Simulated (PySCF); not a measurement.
Breaking a bond: NaH, singlet.

Level of theory: CCSD(T) on UHF/cc-pVDZ, 1 core orbital frozen (PySCF 2.14.0).

Relative to R = 1.89 Å, what are the energies at R = 2.10, 2.32, 2.82, 3.43 Å?

0.055 eV at 2.10 Å, 0.230 eV at 2.32 Å, 0.757 eV at 2.82 Å, 1.288 eV at 3.43 Å.

The unrestricted determinant behind UCCSD(T) is spin-contaminated at 2.32 to 7.64 Å (<S²> up to 1.0, against 0.00 for a pure singlet).
